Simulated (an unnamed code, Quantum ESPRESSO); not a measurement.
# Band line-up of the AlAs/Ge(110) superlattice, 5 + 5 layers, a = 5.63 Å, part 3 of 7

Wanted: the band alignment of the AlAs/Ge(110) superlattice, 5 + 5 layers, a = 5.63 Å.

Quantum ESPRESSO 7.5; plane-wave DFT, LDA, GBRV ultrasoft pseudopotentials; cross-check by the unnamed code with PAW datasets.

So far. Step 3 (SCF with pw.x of bulk AlAs): The run needed 7 iterations to bring the estimated error under 1e-07 Ry.

### 7. Self-consistent run of bulk Ge

System of this step: Ge, diamond at a = 5.63 Å. Symmetry: Fd-3m, No. 227, cubic system. Conventional cell: a = 5.630 Å, b = 5.630 Å, c = 5.630 Å, α = 90.00°, β = 90.00°, γ = 90.00°. Nearest to Ge lie 4 Ge at 2.44 Å.

The input, b.in:

```
&control
  prefix = 'b'
  outdir = './out'
  pseudo_dir = './pseudo'
  calculation = 'scf'
  tprnfor = .true.
/
&system
  ibrav = 0
  nat = 4
  ntyp = 1
  ecutwfc = 40
  ecutrho = 200
  occupations = 'smearing'
  smearing = 'fd'
  degauss = 0.002
/
&electrons
  conv_thr = 1e-07
  mixing_beta = 0.5
  electron_maxstep = 120
/
ATOMIC_SPECIES
  Ge  72.6300  ge_lda_v1.4.uspp.F.UPF
CELL_PARAMETERS angstrom
  5.63000000000000 0.00000000000000 0.00000000000000
  0.00000000000000 3.98101117808026 0.00000000000000
  0.00000000000000 0.00000000000000 3.98101117808026
ATOMIC_POSITIONS crystal
  Ge  0.000000000000 0.000000000000 0.000000000000
  Ge  0.250000000000 0.500000000000 0.000000000000
  Ge  0.500000000000 0.500000000000 0.500000000000
  Ge  0.750000000000 0.000000000000 0.500000000000
K_POINTS automatic
  6 8 8 0 0 0
```

Launch:

```sh
> OMP_NUM_THREADS=1 mpirun -n 4 pw.x -nk 4 -in b.in > b.out
```

What it wrote:

```text
[banner, memory and clock lines left out]
Program PWSCF v.7.5 starts

          URL

     Found identity + ( -0.5000 -0.5000 -0.5000) symmetry
     This is a supercell, fractional translations are disabled
     Message from routine setup:
     using ibrav=0 with symmetry is DISCOURAGED, use correct ibrav instead

     G-vector sticks info

     bravais-lattice index     =            0
     lattice parameter (alat)  =      10.6392  a.u.
     unit-cell volume          =     602.1321 (a.u.)^3
     number of atoms/cell      =            4
     number of atomic types    =            1
     number of electrons       =        56.00
     number of Kohn-Sham states=           34
     kinetic-energy cutoff     =      40.0000  Ry
     charge density cutoff     =     200.0000  Ry
     scf convergence threshold =      1.0E-07
     mixing beta               =       0.5000
     number of iterations used =            8  plain     mixing
     Exchange-correlation=  SLA  PZ   NOGX NOGC
                           (   1   1   0   0   0   0   0)

     celldm(1)=  10.639158  celldm(2)=   0.000000  celldm(3)=   0.000000
     celldm(4)=   0.000000  celldm(5)=   0.000000  celldm(6)=   0.000000

     crystal axes: (cart. coord. in units of alat)
               a(1) = (   1.000000   0.000000   0.000000 )
               a(2) = (   0.000000   0.707107   0.000000 )
               a(3) = (   0.000000   0.000000   0.707107 )

     reciprocal axes: (cart. coord. in units 2 pi/alat)
               b(1) = (  1.000000  0.000000  0.000000 )
               b(2) = (  0.000000  1.414214  0.000000 )
               b(3) = (  0.000000  0.000000  1.414214 )

     PseudoPot. # 1 for Ge read from file:
     ./pseudo/ge_lda_v1.4.uspp.F.UPF
     Pseudo is Ultrasoft + core correction, Zval = 14.0
     Generated by new atomic code, or converted to UPF format
     Using radial grid of  873 points,  6 beta functions with:
                l(1) =   0
                l(2) =   0
                l(3) =   1
                l(4) =   1
                l(5) =   2
                l(6) =   2
     Q(r) pseudized with  8 coefficients,  rinner =    1.400   1.400   1.400
                                                       1.400   1.400

     atomic species   valence    mass     pseudopotential
     Ge               14.00    72.63000     Ge( 1.00)

      8 Sym. Ops. (no inversion) found

   Cartesian axes

     site n.     atom                  positions (alat units)
         1        Ge     tau(   1) = (   0.0000000   0.0000000   0.0000000  )
         2        Ge     tau(   2) = (   0.2500000   0.3535534   0.0000000  )
         3        Ge     tau(   3) = (   0.5000000   0.3535534   0.3535534  )
         4        Ge     tau(   4) = (   0.7500000   0.0000000   0.3535534  )

     number of k points=    60  Fermi-Dirac smearing, width (Ry)=  0.0020
                       cart. coord. in units 2pi/alat
        k(    1) = (   0.0000000   0.0000000   0.0000000), wk =   0.0052083
        k(    2) = (   0.0000000   0.0000000   0.1767767), wk =   0.0208333
        k(    3) = (   0.0000000   0.0000000   0.3535534), wk =   0.0208333
        k(    4) = (   0.0000000   0.0000000   0.5303301), wk =   0.0208333
        k(    5) = (   0.0000000   0.0000000  -0.7071068), wk =   0.0104167
        k(    6) = (   0.0000000   0.1767767   0.1767767), wk =   0.0208333
        k(    7) = (   0.0000000   0.1767767   0.3535534), wk =   0.0416667
        k(    8) = (   0.0000000   0.1767767   0.5303301), wk =   0.0416667
        k(    9) = (   0.0000000   0.1767767  -0.7071068), wk =   0.0208333
        k(   10) = (   0.0000000   0.3535534   0.3535534), wk =   0.0208333
        k(   11) = (   0.0000000   0.3535534   0.5303301), wk =   0.0416667
        k(   12) = (   0.0000000   0.3535534  -0.7071068), wk =   0.0208333
        k(   13) = (   0.0000000   0.5303301   0.5303301), wk =   0.0208333
        k(   14) = (   0.0000000   0.5303301  -0.7071068), wk =   0.0208333
        k(   15) = (   0.0000000  -0.7071068  -0.7071068), wk =   0.0052083
        k(   16) = (   0.1666667   0.0000000   0.0000000), wk =   0.0104167
        k(   17) = (   0.1666667   0.0000000   0.1767767), wk =   0.0416667
        k(   18) = (   0.1666667   0.0000000   0.3535534), wk =   0.0416667
        k(   19) = (   0.1666667   0.0000000   0.5303301), wk =   0.0416667
        k(   20) = (   0.1666667   0.0000000  -0.7071068), wk =   0.0208333
        k(   21) = (   0.1666667   0.1767767   0.1767767), wk =   0.0416667
        k(   22) = (   0.1666667   0.1767767   0.3535534), wk =   0.0833333
        k(   23) = (   0.1666667   0.1767767   0.5303301), wk =   0.0833333
        k(   24) = (   0.1666667   0.1767767  -0.7071068), wk =   0.0416667
        k(   25) = (   0.1666667   0.3535534   0.3535534), wk =   0.0416667
        k(   26) = (   0.1666667   0.3535534   0.5303301), wk =   0.0833333
        k(   27) = (   0.1666667   0.3535534  -0.7071068), wk =   0.0416667
        k(   28) = (   0.1666667   0.5303301   0.5303301), wk =   0.0416667
        k(   29) = (   0.1666667   0.5303301  -0.7071068), wk =   0.0416667
        k(   30) = (   0.1666667  -0.7071068  -0.7071068), wk =   0.0104167
        k(   31) = (   0.3333333   0.0000000   0.0000000), wk =   0.0104167
        k(   32) = (   0.3333333   0.0000000   0.1767767), wk =   0.0416667
        k(   33) = (   0.3333333   0.0000000   0.3535534), wk =   0.0416667
        k(   34) = (   0.3333333   0.0000000   0.5303301), wk =   0.0416667
        k(   35) = (   0.3333333   0.0000000  -0.7071068), wk =   0.0208333
        k(   36) = (   0.3333333   0.1767767   0.1767767), wk =   0.0416667
        k(   37) = (   0.3333333   0.1767767   0.3535534), wk =   0.0833333
        k(   38) = (   0.3333333   0.1767767   0.5303301), wk =   0.0833333
        k(   39) = (   0.3333333   0.1767767  -0.7071068), wk =   0.0416667
        k(   40) = (   0.3333333   0.3535534   0.3535534), wk =   0.0416667
        k(   41) = (   0.3333333   0.3535534   0.5303301), wk =   0.0833333
        k(   42) = (   0.3333333   0.3535534  -0.7071068), wk =   0.0416667
        k(   43) = (   0.3333333   0.5303301   0.5303301), wk =   0.0416667
        k(   44) = (   0.3333333   0.5303301  -0.7071068), wk =   0.0416667
        k(   45) = (   0.3333333  -0.7071068  -0.7071068), wk =   0.0104167
        k(   46) = (  -0.5000000   0.0000000   0.0000000), wk =   0.0052083
        k(   47) = (  -0.5000000   0.0000000   0.1767767), wk =   0.0208333
        k(   48) = (  -0.5000000   0.0000000   0.3535534), wk =   0.0208333
        k(   49) = (  -0.5000000   0.0000000   0.5303301), wk =   0.0208333
[...]
-16.4366 -16.4302 -16.4223 -16.4216 -16.4020 -16.3715 -16.3547 -16.3463
   -16.2539 -16.2523 -16.2500 -16.2390  -2.0164  -1.3102   0.1497   0.9759
     3.8320   4.4454   5.4061   5.7328   9.6927  10.9709  11.4476  12.9703
    13.2547  14.9260

          k = 0.3333 0.5303-0.7071 (  2564 PWs)   bands (ev):

   -16.6196 -16.6195 -16.6091 -16.6090 -16.5099 -16.5098 -16.4523 -16.4522
   -16.4386 -16.4386 -16.4092 -16.4091 -16.3913 -16.3913 -16.3555 -16.3555
   -16.2521 -16.2520 -16.2426 -16.2424  -1.3754  -1.3752   0.2271   0.2272
     4.1766   4.1766   5.2549   5.2549  10.2119  10.2119  12.1028  12.1028
    13.8939  13.8939

          k = 0.3333-0.7071-0.7071 (  2560 PWs)   bands (ev):

   -16.6159 -16.6158 -16.6158 -16.6157 -16.4849 -16.4849 -16.4849 -16.4849
   -16.4154 -16.4154 -16.4154 -16.4154 -16.3781 -16.3781 -16.3781 -16.3780
   -16.2454 -16.2453 -16.2453 -16.2452  -0.5767  -0.5766  -0.5766  -0.5764
     4.5374   4.5375   4.5375   4.5375  10.9802  10.9802  10.9802  10.9802
    14.8976  14.8976

          k =-0.5000 0.0000 0.0000 (  2598 PWs)   bands (ev):

   -16.5886 -16.5886 -16.5884 -16.5884 -16.5759 -16.5758 -16.4953 -16.4950
   -16.4596 -16.4595 -16.4029 -16.4029 -16.3301 -16.3298 -16.2848 -16.2848
   -16.2830 -16.2830 -16.2827 -16.2827  -3.5632  -3.5630   3.5605   3.5605
     6.2725   6.2725   6.2727   6.2727   9.2716   9.2717  11.0249  11.0249
    14.1926  14.1927

          k =-0.5000 0.0000 0.1768 (  2584 PWs)   bands (ev):

   -16.5978 -16.5976 -16.5896 -16.5894 -16.5634 -16.5633 -16.4941 -16.4938
   -16.4633 -16.4632 -16.3965 -16.3965 -16.3331 -16.3328 -16.3044 -16.3043
   -16.2806 -16.2803 -16.2681 -16.2679  -3.4491  -3.4489   3.1487   3.1487
     6.0454   6.0456   6.3523   6.3525   9.8765   9.8766  11.2569  11.2570
    13.3567  13.3568

          k =-0.5000 0.0000 0.3536 (  2584 PWs)   bands (ev):

   -16.6027 -16.6026 -16.5920 -16.5917 -16.5508 -16.5507 -16.4912 -16.4910
   -16.4736 -16.4734 -16.3784 -16.3784 -16.3395 -16.3392 -16.3229 -16.3228
   -16.2757 -16.2755 -16.2619 -16.2617  -3.1288  -3.1286   2.1235   2.1236
     6.0980   6.0980   6.5626   6.5628   9.9104   9.9105  11.6258  11.6258
    13.0920  13.0921

          k =-0.5000 0.0000 0.5303 (  2566 PWs)   bands (ev):

   -16.5990 -16.5989 -16.5942 -16.5939 -16.5484 -16.5483 -16.4885 -16.4883
   -16.4844 -16.4841 -16.3566 -16.3564 -16.3451 -16.3448 -16.3336 -16.3336
   -16.2717 -16.2714 -16.2653 -16.2652  -2.7023  -2.7021   1.0921   1.0922
     6.5431   6.5431   6.8056   6.8058   9.0197   9.0197  11.8912  11.8912
    12.3670  12.3670

          k =-0.5000 0.0000-0.7071 (  2520 PWs)   bands (ev):

   -16.5950 -16.5948 -16.5946 -16.5945 -16.5512 -16.5511 -16.4883 -16.4880
   -16.4875 -16.4872 -16.3481 -16.3478 -16.3472 -16.3470 -16.3341 -16.3341
   -16.2702 -16.2699 -16.2698 -16.2697  -2.4648  -2.4646   0.6313   0.6313
     6.9189   6.9189   6.9192   6.9194   8.4356   8.4356  12.0713  12.0714
    12.0717  12.0717

          k =-0.5000 0.1768 0.1768 (  2582 PWs)   bands (ev):

   -16.5992 -16.5991 -16.5967 -16.5966 -16.5520 -16.5519 -16.4933 -16.4931
   -16.4642 -16.4640 -16.3920 -16.3920 -16.3368 -16.3366 -16.3178 -16.3177
   -16.2732 -16.2730 -16.2645 -16.2644  -3.3341  -3.3339   2.9011   2.9011
     5.4279   5.4279   6.6983   6.6984  10.6559  10.6559  11.1132  11.1132
    12.9483  12.9483

          k =-0.5000 0.1768 0.3536 (  2586 PWs)   bands (ev):

   -16.6043 -16.6041 -16.5999 -16.5997 -16.5386 -16.5385 -16.4911 -16.4909
   -16.4679 -16.4677 -16.3786 -16.3785 -16.3449 -16.3447 -16.3360 -16.3359
   -16.2663 -16.2661 -16.2603 -16.2601  -3.0106  -3.0105   2.0745   2.0746
     5.1910   5.1911   6.9037   6.9037  10.3354  10.3355  11.8027  11.8028
    13.0645  13.0645

          k =-0.5000 0.1768 0.5303 (  2570 PWs)   bands (ev):

   -16.6049 -16.6047 -16.5996 -16.5996 -16.5362 -16.5361 -16.4867 -16.4865
   -16.4739 -16.4736 -16.3638 -16.3636 -16.3492 -16.3492 -16.3471 -16.3469
   -16.2631 -16.2631 -16.2613 -16.2611  -2.5773  -2.5771   1.1020   1.1020
     5.4889   5.4891   6.8661   6.8661   9.7005   9.7006  12.0795  12.0796
    12.5096  12.5096

          k =-0.5000 0.1768-0.7071 (  2556 PWs)   bands (ev):

   -16.6051 -16.6049 -16.5975 -16.5974 -16.5385 -16.5385 -16.4817 -16.4814
   -16.4791 -16.4789 -16.3603 -16.3601 -16.3541 -16.3539 -16.3426 -16.3426
   -16.2660 -16.2659 -16.2601 -16.2599  -2.3337  -2.3335   0.6484   0.6484
     5.7870   5.7872   6.6713   6.6714   9.5332   9.5333  11.8129  11.8129
    12.6056  12.6057

          k =-0.5000 0.3536 0.3536 (  2608 PWs)   bands (ev):

   -16.6118 -16.6117 -16.6039 -16.6039 -16.5239 -16.5238 -16.4851 -16.4849
   -16.4568 -16.4566 -16.3820 -16.3818 -16.3623 -16.3622 -16.3476 -16.3474
   -16.2577 -16.2576 -16.2545 -16.2544  -2.6754  -2.6753   1.7301   1.7302
     4.3971   4.3972   6.8158   6.8159  10.2499  10.2499  13.1371  13.1371
    13.4270  13.4271

          k =-0.5000 0.3536 0.5303 (  2568 PWs)   bands (ev):

   -16.6161 -16.6159 -16.6046 -16.6046 -16.5196 -16.5196 -16.4729 -16.4727
   -16.4516 -16.4513 -16.3918 -16.3916 -16.3699 -16.3698 -16.3515 -16.3513
   -16.2570 -16.2570 -16.2485 -16.2484  -2.2156  -2.2155   1.0097   1.0098
     4.3640   4.3641   6.3350   6.3350  10.3615  10.3616  12.3648  12.3648
    13.8064  13.8066

          k =-0.5000 0.3536-0.7071 (  2544 PWs)   bands (ev):

   -16.6170 -16.6168 -16.6045 -16.6044 -16.5193 -16.5193 -16.4663 -16.4661
   -16.4527 -16.4525 -16.3959 -16.3958 -16.3714 -16.3712 -16.3510 -16.3509
   -16.2577 -16.2576 -16.2468 -16.2466  -1.9464  -1.9462   0.5930   0.5931
     4.5424   4.5425   5.9897   5.9897  10.6907  10.6907  11.6936  11.6936
    14.1371  14.1372

          k =-0.5000 0.5303 0.5303 (  2560 PWs)   bands (ev):

   -16.6208 -16.6207 -16.6099 -16.6098 -16.5065 -16.5065 -16.4537 -16.4535
   -16.4267 -16.4265 -16.4237 -16.4236 -16.3876 -16.3875 -16.3588 -16.3586
   -16.2515 -16.2514 -16.2422 -16.2420  -1.6864  -1.6862   0.5787   0.5788
     3.9651   3.9652   5.5667   5.5667  10.9595  10.9596  12.8397  12.8397
    13.2780  13.2781

          k =-0.5000 0.5303-0.7071 (  2552 PWs)   bands (ev):

   -16.6213 -16.6212 -16.6125 -16.6124 -16.4987 -16.4987 -16.4472 -16.4471
   -16.4332 -16.4332 -16.4191 -16.4189 -16.3937 -16.3936 -16.3648 -16.3646
   -16.2490 -16.2489 -16.2409 -16.2408  -1.3280  -1.3278   0.1942   0.1943
     4.0494   4.0495   5.1145   5.1145  11.6465  11.6465  12.0885  12.0885
    13.9512  13.9512

          k =-0.5000-0.7071-0.7071 (  2512 PWs)   bands (ev):

   -16.6190 -16.6189 -16.6189 -16.6188 -16.4718 -16.4717 -16.4717 -16.4716
   -16.4197 -16.4195 -16.4195 -16.4193 -16.3871 -16.3869 -16.3869 -16.3867
   -16.2426 -16.2425 -16.2425 -16.2424  -0.5503  -0.5502  -0.5502  -0.5501
     4.3585   4.3586   4.3586   4.3586  12.6439  12.6439  12.6440  12.6440
    13.0044  13.0044

     the Fermi energy is     8.3605 ev

!    total energy              =    -852.34139427 Ry
     estimated scf accuracy    <       0.00000002 Ry
     smearing contrib. (-TS)   =      -0.00003647 Ry
     internal energy E=F+TS    =    -852.34135780 Ry

     The total energy is F=E-TS. E is the sum of the following terms:
     one-electron contribution =    -555.03130215 Ry
     hartree contribution      =     328.76190435 Ry
     xc contribution           =    -229.11858884 Ry
     ewald contribution        =    -396.95337116 Ry

     convergence has been achieved in   6 iterations

     Forces acting on atoms (cartesian axes, Ry/au):

     atom    1 type  1   force =     0.00000000    0.00000000    0.00000000
     atom    2 type  1   force =     0.00017155    0.00000000    0.00000000
     atom    3 type  1   force =     0.00000000    0.00000000    0.00000000
     atom    4 type  1   force =    -0.00017155    0.00000000    0.00000000

     Total force =     0.000243     Total SCF correction =     0.000373
     SCF correction compared to forces is large: reduce conv_thr to get better values

     XML data file, charge density, pseudopotentials, collected wavefunctions

```

Numbers from this step:

* free energy: -11596.6954 eV
* energy at zero smearing: -11596.6952 eV
* Fermi energy: 8.361 eV

(Part 3 of 7 ends here.)

[Logs are printed without paths, hosts, clocks, repeated set-up lines and the standing remarks that a program may print on its own settings, such as how far it seeks lower states.]

[Hosts, paths, dates, database ids (printed as entryN), source tags and the programs' standing remarks are cut or masked in the printed files.]

[Maps of the electrostatic potential energy from the unnamed code leave out the sawtooth potential of an applied field or a dipole correction, so their vacuum need not be flat; planar profiles and work functions include it.]
